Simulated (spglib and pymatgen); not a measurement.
```
CELL_PARAMETERS angstrom
      5.19041     0.00000     0.00000
      0.00000     6.59169     0.00000
      0.00000     0.00000     4.47497
ATOMIC_POSITIONS crystal
  Cr 0.17396 0.55656 0.33924
  Cr 0.82604 0.44344 0.66076
  Cr 0.32604 0.44344 0.83924
  Cr 0.67396 0.55656 0.16076
  Cr 0.67396 0.94344 0.16076
  Cr 0.32604 0.05656 0.83924
  Cr 0.82604 0.05656 0.66076
  Cr 0.17396 0.94344 0.33924
  Cr 0.02601 0.75000 0.84450
  Cr 0.97399 0.25000 0.15550
  Cr 0.47399 0.25000 0.34450
  Cr 0.52601 0.75000 0.65550
  C  0.37344 0.75000 0.07062
  C  0.62656 0.25000 0.92938
  C  0.12656 0.25000 0.57062
  C  0.87344 0.75000 0.42938
```

Q: Compute the reciprocal basis b1, b2, b3 (a_i·b_j = 2π δ_ij).

A: rows in 1/Å:
```
1.2105  0.0000  0.0000
0.0000  0.9532  0.0000
0.0000  0.0000  1.4041
```

Zone volume 1.620 Å⁻³.

Q: How many irreducible k-points remain of a Γ-centred 8×6×8 mesh, with time reversal?

A: 100 of 384.

The structure is the DFT-relaxed one (GGA, GGA+U or r2SCAN) of Materials Project entry mp-1189286. Worked out with spglib and pymatgen to 0.01 Å.
